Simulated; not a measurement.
**Al(111) with 4 layers of random Al-Rh, 2x2: scattering by chemical disorder**

Wanted: resistance against the alloy's length, first Al(111) with 4 layers of random Al-Rh, 2x2.

Method: plane-wave DFT, PBE, PAW files; ballistic transport by layer matching (Landauer), zero bias; PAW set soft_1.

## Step 1: The structure

The cell holds 40 atoms: 36 Al and 4 Rh. Its edges and angles: a = 5.725 Å, b = 5.725 Å, c = 23.429 Å, α = 93.5°, β = 86.5°, γ = 120.0°. It derives from Al. Regions: lead, 24 atoms (24 Al); scattering region, 16 atoms (4 Rh and 12 Al). The structure is stacked along c, and the current runs across the ab planes.

## Step 2: With 4 alloy layers

In 4 layers a share of 0.25 of the sites is given to Rh at random. The layers about the cell's end stay perfect and serve as the lead. Disorder leaves little or no symmetry, which makes such runs dear. Energies from -0.05 to 0.05 eV in steps of 0.05 eV are too few for the program's thermal sum, so it prints no conductance; for a metal the transmission near the Fermi level serves, at a fraction of the cost.

input.yaml reads:

```yaml
crystal:
  lattice:
    - [5.7246940741, 0.0, 0.0]
    - [-2.862347037, 4.957730497, 0.0]
    - [1.4311735185, -0.8262884162, 23.3709656917]
  atoms:
    - { symbol: Al, position: [0.9916666667, 0.0083333333, 0.05] }
    - { symbol: Al, position: [0.9916666667, 0.5083333333, 0.05] }
    - { symbol: Al, position: [0.4916666667, 0.0083333333, 0.05] }
    - { symbol: Al, position: [0.4916666667, 0.5083333333, 0.05] }
    - { symbol: Al, position: [0.1416666667, 0.3583333333, 0.15] }
    - { symbol: Al, position: [0.1416666667, 0.8583333333, 0.15] }
    - { symbol: Al, position: [0.6416666667, 0.3583333333, 0.15] }
    - { symbol: Al, position: [0.6416666667, 0.8583333333, 0.15] }
    - { symbol: Al, position: [0.2916666667, 0.2083333333, 0.25] }
    - { symbol: Al, position: [0.2916666667, 0.7083333333, 0.25] }
    - { symbol: Al, position: [0.7916666667, 0.2083333333, 0.25] }
    - { symbol: Al, position: [0.7916666667, 0.7083333333, 0.25] }
    - { symbol: Rh, position: [0.9416666667, 0.0583333333, 0.35] }
    - { symbol: Al, position: [0.9416666667, 0.5583333333, 0.35] }
    - { symbol: Al, position: [0.4416666667, 0.0583333333, 0.35] }
    - { symbol: Al, position: [0.4416666667, 0.5583333333, 0.35] }
    - { symbol: Al, position: [0.0916666667, 0.4083333333, 0.45] }
    - { symbol: Al, position: [0.0916666667, 0.9083333333, 0.45] }
    - { symbol: Rh, position: [0.5916666667, 0.4083333333, 0.45] }
    - { symbol: Al, position: [0.5916666667, 0.9083333333, 0.45] }
    - { symbol: Al, position: [0.2416666667, 0.2583333333, 0.55] }
    - { symbol: Al, position: [0.2416666667, 0.7583333333, 0.55] }
    - { symbol: Al, position: [0.7416666667, 0.2583333333, 0.55] }
    - { symbol: Al, position: [0.7416666667, 0.7583333333, 0.55] }
    - { symbol: Rh, position: [0.8916666667, 0.1083333333, 0.65] }
    - { symbol: Al, position: [0.8916666667, 0.6083333333, 0.65] }
    - { symbol: Al, position: [0.3916666667, 0.1083333333, 0.65] }
    - { symbol: Rh, position: [0.3916666667, 0.6083333333, 0.65] }
    - { symbol: Al, position: [0.0416666667, 0.4583333333, 0.75] }
    - { symbol: Al, position: [0.0416666667, 0.9583333333, 0.75] }
    - { symbol: Al, position: [0.5416666667, 0.4583333333, 0.75] }
    - { symbol: Al, position: [0.5416666667, 0.9583333333, 0.75] }
    - { symbol: Al, position: [0.1916666667, 0.3083333333, 0.85] }
    - { symbol: Al, position: [0.1916666667, 0.8083333333, 0.85] }
    - { symbol: Al, position: [0.6916666667, 0.3083333333, 0.85] }
    - { symbol: Al, position: [0.6916666667, 0.8083333333, 0.85] }
    - { symbol: Al, position: [0.8416666667, 0.1583333333, 0.95] }
    - { symbol: Al, position: [0.8416666667, 0.6583333333, 0.95] }
    - { symbol: Al, position: [0.3416666667, 0.1583333333, 0.95] }
    - { symbol: Al, position: [0.3416666667, 0.6583333333, 0.95] }
kpoints:
  mp_grid: { grid: [5, 5, 1] }
hamiltonian:
  xc: pbe
  pseudopotentials: { kind: paw, paw: { folder: soft_1 } }
scf:
  occupations: { method: fermi_dirac, width: 0.1 }
output:
  transmission:
    leads: [[0, 4]]
    kmesh: [10, 10]
    e_range: [-0.05, 0.05]
    de: 0.05
  write_potential: true
  write_density: true
  volumetric_format: npy
```

Command:

```bash
> dft run input.yaml --threads 4 --pin off --max-ram 15360MiB --backend cpu --events-out ev --progress --plain --runs-dir out
```

Numbers of over 12 decimals in the logs are rounded to 6 here.

The log of the run:

```text
Engine: dft, aarch64-unknown-linux-gnu
Pseudopotentials: kind: paw
Pseudopotential: Al, paw, valence charge 3, recommended cutoff 420 eV (normal), soft_1/Al.paw
Pseudopotential: Rh, paw, valence charge 17, recommended cutoff 420 eV (normal), soft_1/Rh.paw
Functional definition: PBE
  parameter kappa = 0.804
  parameter beta = 0.066725
  exchange = pbe_x(kappa = kappa, mu = beta*pi^2/3)
  correlation = pbe_c(beta = beta)
Crystal: 40 atoms, lattice volume = 663.303 Å³
Basis set: ecut = 420 eV, 13043 PW (Γ)
Bands: 128, of which v1, the nominal top of the filled ones, is band 88 counted from 1 (87 counted from 0)
Symmetry: 2 space group operations
Space group: Cm (ITA 8), of the structure as read, at distance tolerance 8.7e-5 Å
k-points: 9 of 25 (time reversal used)
Non-local potential: Al, projectors of the file, l = 0: 2, l = 1: 2, l = 2: 1
Non-local potential: Rh, projectors of the file, l = 0: 3, l = 1: 2, l = 2: 2, l = 3: 1
PAW form: soft (Blöchl's): semilocal exchange-correlation on the pseudo side does not see the compensation charge
PAW one-centre angular grid: Al, 110 points (default); XC on 64 Gauss nodes
PAW one-centre angular grid: Rh, 590 points (default); XC on 64 Gauss nodes
Initial density: superposition of atomic densities (chi_scale 0.1, normalization cell, long waves of neutral atoms (reshape's long-wave potential 5.40 eV rms, cloud 2.63 Å wide))
Initial wavefunctions: pseudopotential atomic-orbital guess
Functional: x = pbe(κ = 0.804, μ = 0.219515), c = pbe(β = 0.066725)
SCF iter   1: F=—  HF=-44999.911604 eV  |F-HF|=—  |Δ(HF+E_count)|=         —  Δρ=1.74e-1  dr2=1.00e3  ethr=3.10e-3  ⟨swp⟩=6.8  Hψ=5138  notcnv=0  defer=3
preconditioner: auto → Kerker (q_TF=auto, 2.187 Å⁻¹)  [metal: Δε(μ)=0.008 eV  Ē_g=6.231 eV  σ=0.100 eV  W_gap=0.02  n_scr=94 (ndim 8)  ℏωp=17.3 eV  f_vac=0.000  D(μ)=24.44/eV (n_scr^D=206)]
SCF iter   2: F=—  HF=-44974.168752 eV  |F-HF|=—  |Δ(HF+E_count)|=    2.57e1  Δρ=7.52e-2  dr2=1.82e2  ethr=3.10e-3  ⟨swp⟩=3.1  Hψ=2703  notcnv=0  defer=31
SCF iter   3: F=—  HF=-44968.559783 eV  |F-HF|=—  |Δ(HF+E_count)|=    5.61e0  Δρ=1.44e-2  dr2=6.39e0  ethr=3.10e-3  ⟨swp⟩=3.7  Hψ=2069  notcnv=0  defer=32
SCF iter   4: F=—  HF=-44968.261952 eV  |F-HF|=—  |Δ(HF+E_count)|=   2.98e-1  Δρ=6.79e-3  dr2=3.65e-1  ethr=3.10e-3  ⟨swp⟩=2.0  Hψ=1631  notcnv=0  defer=48
SCF iter   5: F=—  HF=-44968.207733 eV  |F-HF|=—  |Δ(HF+E_count)|=   5.42e-2  Δρ=8.93e-4  dr2=6.67e-2  ethr=2.07e-4  ⟨swp⟩=2.0  Hψ=1960  notcnv=0  defer=65
SCF iter   6: F=—  HF=-44968.204910 eV  |F-HF|=—  |Δ(HF+E_count)|=   2.82e-3  Δρ=2.81e-4  dr2=4.46e-3  ethr=3.79e-5  ⟨swp⟩=1.0  Hψ=1087  notcnv=0  defer=65
SCF iter   7: F=—  HF=-44968.204741 eV  |F-HF|=—  |Δ(HF+E_count)|=   1.69e-4  Δρ=1.03e-4  dr2=1.68e-4  ethr=2.54e-6  ⟨swp⟩=1.0  Hψ=1087  notcnv=0  defer=65
SCF iter   8: F=—  HF=-44968.204722 eV  |F-HF|=—  |Δ(HF+E_count)|=   1.98e-5  Δρ=2.15e-5  dr2=9.32e-6  ethr=9.55e-8  ⟨swp⟩=1.8  Hψ=1514  notcnv=0  defer=65
SCF iter   9: F=—  HF=-44968.204822 eV  |F-HF|=—  |Δ(HF+E_count)|=   1.01e-4  Δρ=5.32e-6  dr2=1.04e-6  ethr=5.30e-9  ⟨swp⟩=1.4  Hψ=1156  notcnv=0  defer=65
SCF iter  10: F=—  HF=-44968.204822 eV  |F-HF|=—  |Δ(HF+E_count)|=   3.96e-8  Δρ=1.75e-6  dr2=1.70e-7  ethr=5.92e-10  ⟨swp⟩=1.2  Hψ=1089  notcnv=0  defer=65
SCF iter  11: F=-44968.204822 eV  HF=-44968.204822 eV  |F-HF|=4.87e-9  |Δ(HF+E_count)|=   5.90e-9  Δρ=3.97e-7  dr2=5.09e-9  ethr=5.68e-11  ⟨swp⟩=13.2  Hψ=3806  notcnv=0
SCF 1 converged in 11 iterations: F = -44968.204822 eV  dr2 = 5.09e-9
  greatest PAW one-centre occupation: 1.000 electrons in one spin orbital (limit 2), on the Rh atom at site 18 (counted from 0), in its partial waves of l = 0
transmission: 102 of 992 steps passed
transmission: 202 of 992 steps passed
[...]
transmission: 992 of 992 steps passed
SCF converged after 11 iterations
Free energy (F): -44968.204822 eV
Harris-Foulkes:  -44968.204822 eV  (|F-HF|=4.87e-9)
Internal energy: -44967.603271 eV  (E = F + TS)
E sigma→0 (E₀):  -44967.904047 eV
Entropy (-TS):   -0.601551 eV (-15.039 meV/atom)
Fermi energy:    8.893911 eV
--- Per-component energies (eV) ---
  E_band       = -738.475606
  E_kinetic    = 2940.866635
  E_local      = -23601.236777  (includes V_loc(G=0)·N_el)
  E_nonlocal   = 1551.603912
  E_hartree    = 10850.674139
  E_xc         = -2154.889787
  E_vxc        = -2051.236929  (∫ρ·V_xc dr)
  E_paw        = -31310.932000  (= ΣΔE_a)
  E_vpaw       = -1279.806939  (= ΣTr[D̂ρ^β])
  E_aug_tail   = -0.000400  (compensation charges beyond the density's cutoff)
  E_ewald      = -3243.688993
  E_smearing   = -0.601551  (= −TS)
  E_closure    = -0.000000  (closes the sum)
  Σ components = -44968.204822   (vs F -44968.204822, Δ=0.00e0)
--- Band table (eV; the first three rows and the last of 9) ---
  k-point 0: bands = [... 84 lower, 7.9838, 8.0377, 8.0564, 8.1057, 8.1072, 8.2967, 8.4270, 8.4442, ... 36 higher]
  k-point 1: bands = [... 84 lower, 8.0515, 8.2402, 8.3675, 8.4785, 8.5018, 8.5549, 8.5771, 8.8179, ... 36 higher]
  k-point 2: bands = [... 84 lower, 8.7940, 8.8834, 8.9880, 9.0430, 9.0932, 9.1814, 9.2553, 9.3232, ... 36 higher]
  k-point 8: bands = [... 84 lower, 8.9408, 8.9843, 9.0306, 9.0881, 9.1541, 9.1943, 9.2766, 9.2799, ... 36 higher]
--- Transmission ---
  basis      : 253 plane waves across, 32 finite elements along
  points     : 31, standing for a mesh of 10 x 10
  energies   : 3 from -0.050000 to 0.050000 eV about the Fermi level, 0.050000 eV apart; the leads are filled to 0.000000 eV, and channels, transmission and decay are at 0.000000 eV
  crystal 0  : Al4, at the sites [0, 4], period 2.3371 Å, over 14.02 Å; its Hamiltonian steps by up to 10.8 meV
    offset         : up to 0.0000 Å between an atom of the period and one for which it stands
    channels       : 5.590000e0 a spin
    conductance    : none, the energies end too early or step too widely for 300 K: set another output.transmission.e_range or a lower de, or, where they end at an eighth of basis.ecutwfc, a higher one
  junction   : crystal 0 to crystal 0, 0.70 to 21.73 Å
    transmission   : 2.098649e0 a spin
    conductance    : none, the energies end too early or step too widely for 300 K: set another output.transmission.e_range or a lower de, or, where they end at an eighth of basis.ecutwfc, a higher one
```

Wall time 4.6 min (4 threads of Arm Neoverse V1, shared host); peak memory 2 GiB; 17 min of CPU time.

The column dr2 measures how far the density is from self-consistency, as an energy; F and HF (Harris–Foulkes) agree once it is small.

Numbers from this step:

| Property | Result |
| --- | --- |
| free energy | -44968.2048 eV |
| energy at zero smearing | -44967.9040 eV |
| Fermi energy | 8.894 eV |
| cell area | 28.38 Å² |
| transmission per spin nearest the Fermi level | 2.099 |
| open channels per spin nearest the Fermi level | 5.59 |
| step of the lead's potential | 10.8 meV |

Per spin. The transmission, zone mean by energy, zero at the Fermi level:

```csv
energy (eV),"transmission, zone mean"
-0.0500,2.08
0.0000,2.10
0.0500,2.10
```

Per spin. Open channels, zone mean, lead against energy, zero at the Fermi level:

```csv
energy (eV),"open channels, zone mean, lead"
-0.0500,5.29
0.0000,5.59
0.0500,5.55
```

Transmission over k1 and k2. At 0.0000 eV from the Fermi level.

Ten even steps from '0' (1.27) to '9' (2.78):
```
6875497442
5757548534
4574425754
6454201587
9942000249
6785102454
4457524475
5435845757
6244794578
8654696456
```
Columns: k1 (b1) from -0.5 to 0.4; rows upwards: k2 (b2) from -0.5 to 0.4.

Open channels over k1 and k2. At 0.0000 eV from the Fermi level.

Ten even steps from '0' (3.00) to '9' (8.00):
```
4669664020
2648846222
2988888920
4688668864
2648686846
4468866886
2029888889
2222648846
4020466966
2422424224
```
Columns: k1 (b1) from -0.5 to 0.4; rows upwards: k2 (b2) from -0.5 to 0.4.

Over the solved energies the transmission per spin lies between 2.08 and 2.10, out of 5.48 channels of the lead on average (up to 5.59).

## Step 3: With 8 alloy layers

In 8 layers a share of 0.25 of the sites is given to Rh at random. A fresh draw is used; the growth of the resistance with length is what counts.

System of this step: Al(111) with 8 layers of random Al-Rh, 2x2. The cell holds 56 atoms: 48 Al and 8 Rh. Its edges and angles: a = 5.725 Å, b = 5.725 Å, c = 32.761 Å, α = 87.5°, β = 92.5°, γ = 120.0°. It derives from Al. Regions: lead, 24 atoms (24 Al); scattering region, 32 atoms (24 Al and 8 Rh). The structure is stacked along c, and the current runs across the ab planes.

input.yaml reads:

```yaml
crystal:
  lattice:
    - [5.7246940741, 0.0, 0.0]
    - [-2.862347037, 4.957730497, 0.0]
    - [-1.4311735185, 0.8262884162, 32.7193519684]
  atoms:
    - { symbol: Al, position: [0.005952381, 0.994047619, 0.0357142857] }
    - { symbol: Al, position: [0.005952381, 0.494047619, 0.0357142857] }
    - { symbol: Al, position: [0.505952381, 0.994047619, 0.0357142857] }
    - { symbol: Al, position: [0.505952381, 0.494047619, 0.0357142857] }
    - { symbol: Al, position: [0.1845238095, 0.3154761905, 0.1071428571] }
    - { symbol: Al, position: [0.1845238095, 0.8154761905, 0.1071428571] }
    - { symbol: Al, position: [0.6845238095, 0.3154761905, 0.1071428571] }
    - { symbol: Al, position: [0.6845238095, 0.8154761905, 0.1071428571] }
    - { symbol: Al, position: [0.3630952381, 0.1369047619, 0.1785714286] }
    - { symbol: Al, position: [0.3630952381, 0.6369047619, 0.1785714286] }
    - { symbol: Al, position: [0.8630952381, 0.1369047619, 0.1785714286] }
    - { symbol: Al, position: [0.8630952381, 0.6369047619, 0.1785714286] }
    - { symbol: Al, position: [0.0416666667, 0.9583333333, 0.25] }
    - { symbol: Al, position: [0.0416666667, 0.4583333333, 0.25] }
    - { symbol: Al, position: [0.5416666667, 0.9583333333, 0.25] }
    - { symbol: Al, position: [0.5416666667, 0.4583333333, 0.25] }
    - { symbol: Al, position: [0.2202380952, 0.2797619048, 0.3214285714] }
    - { symbol: Al, position: [0.2202380952, 0.7797619048, 0.3214285714] }
    - { symbol: Al, position: [0.7202380952, 0.2797619048, 0.3214285714] }
    - { symbol: Al, position: [0.7202380952, 0.7797619048, 0.3214285714] }
    - { symbol: Al, position: [0.3988095238, 0.1011904762, 0.3928571429] }
    - { symbol: Rh, position: [0.3988095238, 0.6011904762, 0.3928571429] }
    - { symbol: Al, position: [0.8988095238, 0.1011904762, 0.3928571429] }
    - { symbol: Al, position: [0.8988095238, 0.6011904762, 0.3928571429] }
    - { symbol: Rh, position: [0.0773809524, 0.9226190476, 0.4642857143] }
    - { symbol: Al, position: [0.0773809524, 0.4226190476, 0.4642857143] }
    - { symbol: Al, position: [0.5773809524, 0.9226190476, 0.4642857143] }
    - { symbol: Rh, position: [0.5773809524, 0.4226190476, 0.4642857143] }
    - { symbol: Rh, position: [0.255952381, 0.244047619, 0.5357142857] }
    - { symbol: Al, position: [0.255952381, 0.744047619, 0.5357142857] }
    - { symbol: Al, position: [0.755952381, 0.244047619, 0.5357142857] }
    - { symbol: Al, position: [0.755952381, 0.744047619, 0.5357142857] }
    - { symbol: Al, position: [0.4345238095, 0.0654761905, 0.6071428571] }
    - { symbol: Al, position: [0.4345238095, 0.5654761905, 0.6071428571] }
    - { symbol: Al, position: [0.9345238095, 0.0654761905, 0.6071428571] }
    - { symbol: Al, position: [0.9345238095, 0.5654761905, 0.6071428571] }
    - { symbol: Al, position: [0.1130952381, 0.8869047619, 0.6785714286] }
    - { symbol: Rh, position: [0.1130952381, 0.3869047619, 0.6785714286] }
    - { symbol: Al, position: [0.6130952381, 0.8869047619, 0.6785714286] }
    - { symbol: Al, position: [0.6130952381, 0.3869047619, 0.6785714286] }
    - { symbol: Rh, position: [0.2916666667, 0.2083333333, 0.75] }
    - { symbol: Al, position: [0.2916666667, 0.7083333333, 0.75] }
    - { symbol: Rh, position: [0.7916666667, 0.2083333333, 0.75] }
    - { symbol: Rh, position: [0.7916666667, 0.7083333333, 0.75] }
    - { symbol: Al, position: [0.4702380952, 0.0297619048, 0.8214285714] }
    - { symbol: Al, position: [0.4702380952, 0.5297619048, 0.8214285714] }
    - { symbol: Al, position: [0.9702380952, 0.0297619048, 0.8214285714] }
    - { symbol: Al, position: [0.9702380952, 0.5297619048, 0.8214285714] }
    - { symbol: Al, position: [0.1488095238, 0.8511904762, 0.8928571429] }
    - { symbol: Al, position: [0.1488095238, 0.3511904762, 0.8928571429] }
    - { symbol: Al, position: [0.6488095238, 0.8511904762, 0.8928571429] }
    - { symbol: Al, position: [0.6488095238, 0.3511904762, 0.8928571429] }
    - { symbol: Al, position: [0.3273809524, 0.1726190476, 0.9642857143] }
    - { symbol: Al, position: [0.3273809524, 0.6726190476, 0.9642857143] }
    - { symbol: Al, position: [0.8273809524, 0.1726190476, 0.9642857143] }
    - { symbol: Al, position: [0.8273809524, 0.6726190476, 0.9642857143] }
kpoints:
  mp_grid: { grid: [5, 5, 1] }
hamiltonian:
  xc: pbe
  pseudopotentials: { kind: paw, paw: { folder: soft_1 } }
scf:
  occupations: { method: fermi_dirac, width: 0.1 }
output:
  transmission:
    leads: [[0, 4]]
    kmesh: [10, 10]
    e_range: [-0.05, 0.05]
    de: 0.05
  write_potential: true
  write_density: true
  volumetric_format: npy
```

The log of the run:

```text
[...]
Crystal: 56 atoms, lattice volume = 928.624 Å³
Basis set: ecut = 420 eV, 18271 PW (Γ)
Bands: 196, of which v1, the nominal top of the filled ones, is band 140 counted from 1 (139 counted from 0)
Symmetry: 1 space group operations
[...]
k-points: 13 of 25 (time reversal used)
[...]
SCF iter   1: F=—  HF=-77085.179889 eV  |F-HF|=—  |Δ(HF+E_count)|=         —  Δρ=1.82e-1  dr2=2.60e3  ethr=3.10e-3  ⟨swp⟩=6.6  Hψ=10922  notcnv=0  defer=14
[...]
SCF iter  11: F=-77033.874141 eV  HF=-77033.874141 eV  |F-HF|=3.29e-8  |Δ(HF+E_count)|=   3.35e-8  Δρ=1.01e-6  dr2=3.62e-8  ethr=3.57e-11  ⟨swp⟩=12.2  Hψ=9692  notcnv=0
SCF 1 converged in 11 iterations: F = -77033.874141 eV  dr2 = 3.62e-8
[...]
transmission: 249 of 2444 steps passed
transmission: 495 of 2444 steps passed
[...]
transmission: 2444 of 2444 steps passed
SCF converged after 11 iterations
Free energy (F): -77033.874141 eV
[...]
Internal energy: -77033.013146 eV  (E = F + TS)
E sigma→0 (E₀):  -77033.443643 eV
Entropy (-TS):   -0.860995 eV (-15.375 meV/atom)
Fermi energy:    9.235248 eV
[...]
--- Band table (eV; the first three rows and the last of 13) ---
  k-point 0: bands = [... 136 lower, 8.4760, 8.5248, 8.5682, 8.6408, 8.7209, 8.7398, 8.7830, 8.8860, ... 52 higher]
  k-point 1: bands = [... 136 lower, 8.6473, 8.7000, 8.7688, 8.7884, 8.8217, 8.9537, 9.0578, 9.1200, ... 52 higher]
  k-point 2: bands = [... 136 lower, 9.1947, 9.2643, 9.2992, 9.3211, 9.3960, 9.4716, 9.4912, 9.5181, ... 52 higher]
  k-point 12: bands = [... 136 lower, 8.9942, 9.0874, 9.1552, 9.2315, 9.3124, 9.3525, 9.4068, 9.4698, ... 52 higher]
--- Transmission ---
  basis      : 253 plane waves across, 47 finite elements along
  points     : 52, standing for a mesh of 10 x 10
[...]
channels       : 5.530000e0 a spin
[...]
junction   : crystal 0 to crystal 0, 3.04 to 33.42 Å
    transmission   : 1.572522e0 a spin
[...]
```

Run time: 13 min. Hardware: 4 threads; peak memory 4.2 GiB.

Numbers from this step:

| Property | Result |
| --- | --- |
| free energy | -77033.8741 eV |
| energy at zero smearing | -77033.4436 eV |
| Fermi energy | 9.235 eV |
| transmission per spin nearest the Fermi level | 1.573 |
| open channels per spin nearest the Fermi level | 5.53 |
| step of the lead's potential | 17.8 meV |

Per spin. The transmission, zone mean by energy, zero at the Fermi level:

```csv
energy (eV),"transmission, zone mean"
-0.0500,1.54
0.0000,1.57
0.0500,1.60
```

Over the solved energies the transmission per spin lies between 1.54 and 1.60, out of 5.47 channels of the lead on average (up to 5.59).

(Part 1 of 2 ends here.)

[Logs are printed without paths, hosts, clocks, repeated set-up lines and the standing remarks that a program may print on its own settings, such as how far it seeks lower states.]

[Hosts, paths, dates, database ids (printed as entryN), source tags and the programs' standing remarks are cut or masked in the printed files.]
